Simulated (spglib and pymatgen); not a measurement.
**ErZnPt in Pnma**

Space group Pnma (No. 62); a = 6.8897 Å, b = 4.0493 Å, c = 8.1249 Å, α = β = γ = 90.00°

```json
[
 {"atom": "Er", "site": "4c", "symmetry": ".m.", "x": "0.0454", "y": "0.2500", "z": "0.6853"},
 {"atom": "Zn", "site": "4c", "symmetry": ".m.", "x": "0.1343", "y": "0.2500", "z": "0.0632"},
 {"atom": "Pt", "site": "4c", "symmetry": ".m.", "x": "0.2490", "y": "0.2500", "z": "0.3774"}
]
```

Problem. Expand the sites to the full conventional cell.

Solution. 12 atoms, in fractional coordinates:

| atom | x | y | z |
|---|---|---|---|
| Er | 0.0454 | 0.2500 | 0.6853 |
| Er | 0.4546 | 0.7500 | 0.1853 |
| Er | 0.5454 | 0.2500 | 0.8147 |
| Er | 0.9546 | 0.7500 | 0.3147 |
| Zn | 0.1343 | 0.2500 | 0.0632 |
| Zn | 0.3657 | 0.7500 | 0.5632 |
| Zn | 0.6343 | 0.2500 | 0.4368 |
| Zn | 0.8657 | 0.7500 | 0.9368 |
| Pt | 0.2490 | 0.2500 | 0.3774 |
| Pt | 0.2510 | 0.7500 | 0.8774 |
| Pt | 0.7490 | 0.2500 | 0.1226 |
| Pt | 0.7510 | 0.7500 | 0.6226 |

Structure: Materials Project mp-1102795, relaxed with DFT. Analysis: spglib and pymatgen, 0.01 Å.
